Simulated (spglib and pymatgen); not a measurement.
Space group Pnma (No. 62); a = 6.577 Å, b = 4.088 Å, c = 7.508 Å, α = 90.00°, β = 90.00°, γ = 90.00°

| atom | site | symmetry | x | y | z |
|---|---|---|---|---|---|
| Er | 4c | .m. | 0.0250 | 0.2500 | 0.8164 |
| Ga | 4c | .m. | 0.1529 | 0.2500 | 0.4372 |
| Co | 4c | .m. | 0.2730 | 0.2500 | 0.1207 |

Question: List the strongest reflections for Cu Kα radiation (λ = 1.54184 Å).

Answer: Simulated powder pattern, Cu Kα, λ = 1.54184 Å (kinematic, ideal powder, no thermal factors, no anomalous dispersion; the 30 strongest lines at most, above 1 %, up to 2θ = 90°):

```csv
2θ (°),I/Imax (%),hkl
23.70,6.4,(002)
24.80,23,(011)
27.12,7.8,(200)
35.02,16,(210)
35.21,78,(112)
36.32,22,(202)
37.07,100,(211)
38.49,33,(103)
42.35,25,(013)
42.98,18,(301)
44.31,36,(020)
44.63,12,(113)
48.06,9.6,(302)
55.67,12,(114)
55.74,7.0,(303)
58.58,11,(222)
60.11,18,(123)
61.57,4.8,(402)
62.08,7.3,(411)
63.44,11,(321)
63.56,7.6,(105)
67.42,6.7,(322)
69.87,20,(314)
73.83,6.1,(323)
75.63,8.3,(132)
76.76,12,(231)
77.24,6.3,(511)
78.96,4.7,(422)
80.74,7.7,(125)
80.93,4.6,(512)
```

Coordinates from mp-11433 of the Materials Project (computed, not measured). (spglib and pymatgen; tolerance 0.01 Å.)
